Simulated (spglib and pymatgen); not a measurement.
# Mg2B2AsIr5: a form to analyse

A powder of Mg2B2AsIr5 is tetragonal.

Simulated powder pattern, Co Kα, λ = 1.79026 Å (kinematic, ideal powder, no thermal factors, no anomalous dispersion; the 18 strongest lines at most, above 1 %, up to 2θ = 90°):

```
2θ (°)  I/Imax (%)
------  ----------
24.36           55
34.71           41
34.85           92
39.77           57
42.98           41
44.34           23
45.78           77
47.29           27
49.91           57
50.01          100
53.90           59
58.80           53
62.31           28
73.26           18
73.59           22
83.68           25
84.79           19
88.87           21
```

**Question.** Assign Miller indices and find the cell.

**Answer.** Centring P, a = b = 9.4884 Å, c = 2.9891 Å, α = β = γ = 90.00°. Lines: 24.36° (210), 34.71° (310), 34.85° (001), 39.77° (320), 42.98° (211), 44.34° (400), 45.78° (410), 47.29° (221), 49.91° (420), 50.01° (311), 53.90° (321), 58.80° (411), 62.31° (421), 73.26° (620), 73.59° (002), 83.68° (710)+(550), 84.79° (541), 88.87° (631). The structure behind the pattern has space group P4/mbm (No. 127); the lines alone need not fix it.

Structure: Materials Project mp-1105793, relaxed with DFT. (spglib and pymatgen; tolerance 0.01 Å.)
